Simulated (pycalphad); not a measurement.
All values are pycalphad results on the COST 507 light-alloy database (1999) (1 atm), not direct measurements. The data set is of 1999 and partly superseded. Phase fractions are per mole of atoms.

Question: Give the equilibrium state of Mg-0.21Mn-5.01Al (at.%) at 530 K.

Answer: 
```
T = 530.00 K, P = 101325 Pa, N = 1 mol of atoms
G = -19689 J/mol, H = 6244 J/mol, S = 48.93 J/(mol K)  (SER reference)
chemical potentials (J/mol): Mg -19360, Mn -76403, Al -23551
phase             fraction      x(Mg)      x(Mn)      x(Al)
HCP_A3              0.9895     0.9579      2e-09     0.0421
AL4MN               0.0105       none     0.2000     0.8000
```

Question: Give the equilibrium state of Mg-0.21Mn-5.01Al (at.%) at 850 K.

Answer: 
```
T = 850.00 K, P = 101325 Pa, N = 1 mol of atoms
G = -37714 J/mol, H = 16599 J/mol, S = 63.90 J/(mol K)  (SER reference)
chemical potentials (J/mol): Mg -37024, Mn -62505, Al -49731
phase             fraction      x(Mg)      x(Mn)      x(Al)
HCP_A3              0.8631     0.9638   0.000305     0.0359
LIQUID              0.1328     0.8729   0.000566     0.1265
AL8MN5_D810         0.0040       none     0.4352     0.5648
```

Database names, with the compositions (at.%) that they take in these runs: AL8MN5_D810: Al 51-60 Mn 40-49; AL4MN: Al 80 Mn 20. HCP_A3 is hcp. An entry "none" or "no" means that the model of the phase leaves that element out.
